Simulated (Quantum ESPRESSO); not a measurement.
# EuBRh3 with and without spin polarisation, part 2 of 2

Aim: the moments that EuBRh3 holds when they start parallel.

Quantum ESPRESSO 7.5; PBE with U = 6 eV on Eu f (atomic projectors); plane waves with SSSP 1.3 efficiency PBE potentials, no spin-orbit coupling.

So far, absolute magnetization (μB): step 2 (start 1: ferro +) 7.6.

## 5. The lowest state again, with its states saved

pw.in

```
&CONTROL
  calculation = 'scf'
  prefix = 'pwscf'
  outdir = './tmp'
  pseudo_dir = './pseudo'
  disk_io = 'low'
/
&SYSTEM
  ibrav = 0
  celldm(1) = 8
  nat = 5
  ntyp = 3
  ecutwfc = 60
  ecutrho = 400
  nbnd = 54
  occupations = 'smearing'
  smearing = 'fd'
  degauss = 0.00367493
  nspin = 2
  starting_magnetization(1) = 0.4118
  starting_magnetization(2) = 0
  starting_magnetization(3) = 0
/
&ELECTRONS
  conv_thr = 1d-08
  electron_maxstep = 150
  mixing_beta = 0.3
/
ATOMIC_SPECIES
Eu    151.9640 Eu.paw.z_17.atompaw.wentzcovitch.v1.2.upf
B      10.8100 b_pbe_v1.4.uspp.F.UPF
Rh    102.9055 Rh_ONCV_PBE-1.0.oncvpsp.upf
CELL_PARAMETERS alat
   0.9892716262416    0.0000000000000    0.0000000000000
   0.0000000000000    0.9892716262416    0.0000000000000
   0.0000000000000    0.0000000000000    0.9892716262416
ATOMIC_POSITIONS crystal
Eu      0.0000000000    0.0000000000    0.0000000000
B       0.5000000000    0.5000000000    0.5000000000
Rh      0.0000000000    0.5000000000    0.5000000000
Rh      0.5000000000    0.0000000000    0.5000000000
Rh      0.5000000000    0.5000000000    0.0000000000
K_POINTS automatic
8 8 8 0 0 0
HUBBARD {atomic}
U Eu-4f 6.0000
```

On the command line:

```console
$ OMP_NUM_THREADS=1 mpirun -n 4 pw.x -nk 4 -in pw.in > pw.out
```

Log:

```text
     [... lines left out ...]
Program PWSCF v.7.5 starts
     [... lines left out ...]
     number of atoms/cell      =            5
     [... lines left out ...]
     number of electrons       =        71.00
     number of Kohn-Sham states=           54
     kinetic-energy cutoff     =      60.0000  Ry
     charge density cutoff     =     400.0000  Ry
     scf convergence threshold =      1.0E-08
     [... lines left out ...]
     48 Sym. Ops., with inversion, found
     [... lines left out ...]
     number of k points=    35  Fermi-Dirac smearing, width (Ry)=  0.0037
     [... lines left out ...]
     iteration # 21     ecut=    60.00 Ry     beta= 0.30
     [... lines left out ...]
     Magnetic moment per site  (integrated on atomic sphere of radius R)
     atom   1 (R=0.289)  charge= 14.8208  magn=  6.6788
     atom   2 (R=0.204)  charge=  2.1223  magn=  0.0069
     atom   3 (R=0.204)  charge= 13.1258  magn= -0.1996
     atom   4 (R=0.204)  charge= 13.1258  magn= -0.1996
     atom   5 (R=0.204)  charge= 13.1258  magn= -0.1996
     [... lines left out ...]
     Tr[ns(  1)] (up, down, total) =   6.72284  0.03064  6.75348
     [... lines left out ...]
     the Fermi energy is    18.7540 ev
!    total energy              =   -1299.81090255 Ry
     estimated scf accuracy    <          3.2E-09 Ry
     smearing contrib. (-TS)   =      -0.00394996 Ry
     [... lines left out ...]
     total magnetization       =     6.21 Bohr mag/cell
     absolute magnetization    =     7.60 Bohr mag/cell
     convergence has been achieved in  21 iterations
```

Run time: 3.1 min. Hardware: 4 MPI ranks of Intel Xeon Platinum 8259CL at 2.50GHz (Skylake/Cascade Lake), shared host; peak memory 1.3 GiB.

This step gave:

| Quantity | Value |
| --- | --- |
| smearing term TS | 0.05374 eV |
| magnetization | 6.21 μB |
| absolute magnetization | 7.6 μB |
| final state | ferrimagnetic |
| largest moment | 6.679 μB |

## 6. Projections on atomic orbitals

projwfc.x projects the saved states on orthogonalised atomic orbitals of the pseudopotential files.

Log:

```text
[banner, memory and clock lines left out]
Program PROJWFC v.7.5 starts

     [... lines left out ...]
     file Eu.paw.z_17.atompaw.wentzcovitch.v1.2.upf: wavefunction(s)  6S 0P 5D 0D 4F 0F renormalized

     IMPORTANT: XC functional enforced from input :
     Exchange-correlation= PBE
                           (   1   4   3   4   0   0   0)
     Any further DFT definition will be discarded
     Please, verify this is what you really want

     G-vector sticks info

     Gaussian broadening (read from input): ngauss,degauss=   0    0.010000

     Calling projwave ....

  Problem Sizes
  natomwfc =           66
  nbnd     =           54
  nkstot   =           70
  npwx     =         3916
  nkb      =           94

     Atomic states used for projection
     (read from pseudopotential files):

     state #   1: atom   1 (Eu ), wfc  1 (l=0 m= 1)
     state #   2: atom   1 (Eu ), wfc  2 (l=0 m= 1)
     state #   3: atom   1 (Eu ), wfc  3 (l=1 m= 1)
     state #   4: atom   1 (Eu ), wfc  3 (l=1 m= 2)
     state #   5: atom   1 (Eu ), wfc  3 (l=1 m= 3)
     state #   6: atom   1 (Eu ), wfc  4 (l=1 m= 1)
     state #   7: atom   1 (Eu ), wfc  4 (l=1 m= 2)
     state #   8: atom   1 (Eu ), wfc  4 (l=1 m= 3)
     state #   9: atom   1 (Eu ), wfc  5 (l=2 m= 1)
     state #  10: atom   1 (Eu ), wfc  5 (l=2 m= 2)
     state #  11: atom   1 (Eu ), wfc  5 (l=2 m= 3)
     state #  12: atom   1 (Eu ), wfc  5 (l=2 m= 4)
     state #  13: atom   1 (Eu ), wfc  5 (l=2 m= 5)
     state #  14: atom   1 (Eu ), wfc  6 (l=2 m= 1)
[...]
state #  21: atom   1 (Eu ), wfc  7 (l=3 m= 3)
     state #  22: atom   1 (Eu ), wfc  7 (l=3 m= 4)
     state #  23: atom   1 (Eu ), wfc  7 (l=3 m= 5)
     state #  24: atom   1 (Eu ), wfc  7 (l=3 m= 6)
     state #  25: atom   1 (Eu ), wfc  7 (l=3 m= 7)
     state #  26: atom   1 (Eu ), wfc  8 (l=3 m= 1)
     state #  27: atom   1 (Eu ), wfc  8 (l=3 m= 2)
     state #  28: atom   1 (Eu ), wfc  8 (l=3 m= 3)
     state #  29: atom   1 (Eu ), wfc  8 (l=3 m= 4)
     state #  30: atom   1 (Eu ), wfc  8 (l=3 m= 5)
     state #  31: atom   1 (Eu ), wfc  8 (l=3 m= 6)
     state #  32: atom   1 (Eu ), wfc  8 (l=3 m= 7)
     state #  33: atom   2 (B  ), wfc  1 (l=0 m= 1)
     state #  34: atom   2 (B  ), wfc  2 (l=1 m= 1)
     state #  35: atom   2 (B  ), wfc  2 (l=1 m= 2)
     state #  36: atom   2 (B  ), wfc  2 (l=1 m= 3)
     state #  37: atom   3 (Rh ), wfc  1 (l=0 m= 1)
     state #  38: atom   3 (Rh ), wfc  2 (l=1 m= 1)
     state #  39: atom   3 (Rh ), wfc  2 (l=1 m= 2)
     state #  40: atom   3 (Rh ), wfc  2 (l=1 m= 3)
     state #  41: atom   3 (Rh ), wfc  3 (l=0 m= 1)
     state #  42: atom   3 (Rh ), wfc  4 (l=2 m= 1)
     state #  43: atom   3 (Rh ), wfc  4 (l=2 m= 2)
     state #  44: atom   3 (Rh ), wfc  4 (l=2 m= 3)
     state #  45: atom   3 (Rh ), wfc  4 (l=2 m= 4)
     state #  46: atom   3 (Rh ), wfc  4 (l=2 m= 5)
     state #  47: atom   4 (Rh ), wfc  1 (l=0 m= 1)
     state #  48: atom   4 (Rh ), wfc  2 (l=1 m= 1)
     state #  49: atom   4 (Rh ), wfc  2 (l=1 m= 2)
     state #  50: atom   4 (Rh ), wfc  2 (l=1 m= 3)
[...]
state #  55: atom   4 (Rh ), wfc  4 (l=2 m= 4)
     state #  56: atom   4 (Rh ), wfc  4 (l=2 m= 5)
     state #  57: atom   5 (Rh ), wfc  1 (l=0 m= 1)
     state #  58: atom   5 (Rh ), wfc  2 (l=1 m= 1)
     state #  59: atom   5 (Rh ), wfc  2 (l=1 m= 2)
     state #  60: atom   5 (Rh ), wfc  2 (l=1 m= 3)
     state #  61: atom   5 (Rh ), wfc  3 (l=0 m= 1)
     state #  62: atom   5 (Rh ), wfc  4 (l=2 m= 1)
     state #  63: atom   5 (Rh ), wfc  4 (l=2 m= 2)
     state #  64: atom   5 (Rh ), wfc  4 (l=2 m= 3)
     state #  65: atom   5 (Rh ), wfc  4 (l=2 m= 4)
     state #  66: atom   5 (Rh ), wfc  4 (l=2 m= 5)

 [... projections of the bands left out ...]

Lowdin Charges:

     Atom #   1: total charge =  18.7017, s =  2.5448, p =  6.0891, d =  2.4702, f =  7.5975
                 spin up      =  12.7974, s =  1.2863,
[...]
spin down    =   5.9042, s =  1.2586,
                 spin down    =   5.9042, p =  3.0279, pz=  1.0093, px=  1.0093, py=  1.0093,
                 spin down    =   5.9042, d =  1.1532, dz2=  0.2152, dxz=  0.2409, dyz=  0.2409, dx2-y2=  0.2152, dxy=  0.2409,
                 spin down    =   5.9042, f =  0.4646, fz3=  0.0698, fxz2=  0.0649, fyz2=  0.0649, fzx2-zy2=  0.0620, fxyz=  0.0691, fx3-3xy2=  0.0669, f3yx2-y3=  0.0669,
                 polarization =   6.8932, s =  0.0277, p =  0.0333, d =  0.1638, f =  6.6683
     Atom #   2: total charge =   3.7428, s =  1.1280, p =  2.6148, d =  0.0000, f =  0.0000
                 spin up      =   1.8746, s =  0.5631,
                 spin up      =   1.8746, p =  1.3116, pz=  0.4372, px=  0.4372, py=  0.4372,
                 spin up      =   1.8746, d =  0.0000, dz2=  0.0000, dxz=  0.0000, dyz=  0.0000, dx2-y2=  0.0000, dxy=  0.0000,
                 spin up      =   1.8746, f =  0.0000, fz3=  0.0000, fxz2=  0.0000, fyz2=  0.0000, fzx2-zy2=  0.0000, fxyz=  0.0000, fx3-3xy2=  0.0000, f3yx2-y3=  0.0000,
                 spin down    =   1.8682, s =  0.5650,
                 spin down    =   1.8682, p =  1.3032, pz=  0.4344, px=  0.4344, py=  0.4344,
                 spin down    =   1.8682, d =  0.0000, dz2=  0.0000, dxz=  0.0000, dyz=  0.0000, dx2-y2=  0.0000, dxy=  0.0000,
                 spin down    =   1.8682, f =  0.0000, fz3=  0.0000, fxz2=  0.0000, fyz2=  0.0000, fzx2-zy2=  0.0000, fxyz=  0.0000, fx3-3xy2=  0.0000, f3yx2-y3=  0.0000,
                 polarization =   0.0064, s = -0.0019, p =  0.0083, d =  0.0000, f =  0.0000
     Atom #   3: total charge =  16.1020, s =  2.4199, p =  5.8516, d =  7.8306, f =  0.0000
                 spin up      =   7.9326, s =  1.2117,
                 spin up      =   7.9326, p =  2.9261, pz=  0.9703, px=  0.9856, py=  0.9703,
                 spin up      =   7.9326, d =  3.7948, dz2=  0.7652, dxz=  0.7005, dyz=  0.8474, dx2-y2=  0.7811, dxy=  0.7005,
                 spin up      =   7.9326, f =  0.0000, fz3=  0.0000, fxz2=  0.0000, fyz2=  0.0000, fzx2-zy2=  0.0000, fxyz=  0.0000, fx3-3xy2=  0.0000, f3yx2-y3=  0.0000,
                 spin down    =   8.1694, s =  1.2082,
                 spin down    =   8.1694, p =  2.9254, pz=  0.9699, px=  0.9856, py=  0.9699,
                 spin down    =   8.1694, d =  4.0358, dz2=  0.8303, dxz=  0.7481, dyz=  0.8966, dx2-y2=  0.8128, dxy=  0.7481,
                 spin down    =   8.1694, f =  0.0000, fz3=  0.0000, fxz2=  0.0000, fyz2=  0.0000, fzx2-zy2=  0.0000, fxyz=  0.0000, fx3-3xy2=  0.0000, f3yx2-y3=  0.0000,
                 polarization =  -0.2368, s =  0.0035, p =  0.0007, d = -0.2410, f =  0.0000
     Atom #   4: total charge =  16.1020, s =  2.4199, p =  5.8516, d =  7.8306, f =  0.0000
                 spin up      =   7.9326, s =  1.2117,
                 spin up      =   7.9326, p =  2.9261, pz=  0.9703, px=  0.9703, py=  0.9856,
                 spin up      =   7.9326, d =  3.7948, dz2=  0.7652, dxz=  0.8474, dyz=  0.7005, dx2-y2=  0.7811, dxy=  0.7005,
                 spin up      =   7.9326, f =  0.0000, fz3=  0.0000, fxz2=  0.0000, fyz2=  0.0000, fzx2-zy2=  0.0000, fxyz=  0.0000, fx3-3xy2=  0.0000, f3yx2-y3=  0.0000,
                 spin down    =   8.1694, s =  1.2082,
                 spin down    =   8.1694, p =  2.9254, pz=  0.9699, px=  0.9699, py=  0.9856,
                 spin down    =   8.1694, d =  4.0358, dz2=  0.8303, dxz=  0.8966, dyz=  0.7481, dx2-y2=  0.8128, dxy=  0.7481,
                 spin down    =   8.1694, f =  0.0000, fz3=  0.0000, fxz2=  0.0000, fyz2=  0.0000, fzx2-zy2=  0.0000, fxyz=  0.0000, fx3-3xy2=  0.0000, f3yx2-y3=  0.0000,
                 polarization =  -0.2368, s =  0.0035, p =  0.0007, d = -0.2410, f =  0.0000
     Atom #   5: total charge =  16.1020, s =  2.4199, p =  5.8516, d =  7.8306, f =  0.0000
                 spin up      =   7.9326, s =  1.2117,
                 spin up      =   7.9326, p =  2.9261, pz=  0.9856, px=  0.9703, py=  0.9703,
                 spin up      =   7.9326, d =  3.7948, dz2=  0.7890, dxz=  0.7005, dyz=  0.7005, dx2-y2=  0.7573, dxy=  0.8474,
                 spin up      =   7.9326, f =  0.0000, fz3=  0.0000, fxz2=  0.0000, fyz2=  0.0000, fzx2-zy2=  0.0000, fxyz=  0.0000, fx3-3xy2=  0.0000, f3yx2-y3=  0.0000,
                 spin down    =   8.1694, s =  1.2082,
                 spin down    =   8.1694, p =  2.9254, pz=  0.9856, px=  0.9699, py=  0.9699,
                 spin down    =   8.1694, d =  4.0358, dz2=  0.8040, dxz=  0.7481, dyz=  0.7481, dx2-y2=  0.8390, dxy=  0.8966,
                 spin down    =   8.1694, f =  0.0000, fz3=  0.0000, fxz2=  0.0000, fyz2=  0.0000, fzx2-zy2=  0.0000, fxyz=  0.0000, fx3-3xy2=  0.0000, f3yx2-y3=  0.0000,
                 polarization =  -0.2368, s =  0.0035, p =  0.0007, d = -0.2410, f =  0.0000
     Spilling Parameter:   0.0035
```

The job ended after 6.1 s (4 MPI ranks; peak memory 0.41 GiB; 25 s of CPU time).

| atom | moment in the sphere (μB) | Löwdin moment (μB) | Löwdin charge (e) |
| --- | --- | --- | --- |
| Eu1 | 6.679 | 6.893 | 18.702 |
| B2 | 0.007 | 0.006 | 3.743 |
| Rh3 | -0.200 | -0.237 | 16.102 |
| Rh4 | -0.200 | -0.237 | 16.102 |
| Rh5 | -0.200 | -0.237 | 16.102 |

## 7. Occupations of the corrected shells in the lowest state

Occupations of the Hubbard shells:

| block | type | shell | spin | electrons | occupation numbers |
| --- | --- | --- | --- | --- | --- |
| 1 | Eu | 4f | up | 6.723 | 0.917 0.917 0.917 0.992 0.992 0.992 0.997 |
| 1 | Eu | 4f | down | 0.0306 | 0.004 0.004 0.004 0.004 0.005 0.005 0.005 |

## 8. Summary of results

```
state found                              : ferrimagnetic (from ferro +)
largest site moment                      : 6.68 μB
state without moments (under the same U) : 10289 meV a seeded atom higher
```

What this shows: Under a U the spinless run pays the Hubbard penalty of a partly filled shell, so its energy overstates what forming the moments gains. The largest moment reads 6.68 μB in the sphere and 6.89 μB by Löwdin projection; a site moment hangs on how space is shared out. No opposed start was run, so this says nothing of the order that the crystal takes. The 4f shell is half filled, so the spin-only picture is fair. In another run degenerate orbitals of a corrected shell are partly filled, so under the U its energy may be too high.

[Logs and program files are shortened in this print: banners, set-up blocks, solver, clock and traceback lines can be left out without a mark of their own.]

[Logs are printed without paths, hosts, clocks, repeated set-up lines and the standing remarks that a program may print on its own settings, such as how far it seeks lower states.]

[Hosts, paths, dates, database ids (printed as entryN), source tags and the programs' standing remarks are cut or masked in the printed files.]

[Where a cell is said to come from a database of computed structures, the database is the Materials Project.]
